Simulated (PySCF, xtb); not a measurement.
C₄H₄BrF, SMILES FC=C=C(C)Br.

GFN2-xTB (xtb) at its own geometry gives an orbital gap of 4.04 eV and a dipole moment of 3.25 D.

Geometry: r2SCAN-D4/def2-SVP. The structure was generated by enumeration, and PubChem lists no compound with its InChIKey, so it may never have been made.

Problem. What does PBE/def2-TZVP (PySCF) give? (The exact figures need the calculation; the answer reports its results.)

Solution. gap 4.40 eV (levels -6.40 and -2.00 eV), dipole 1.92 D.
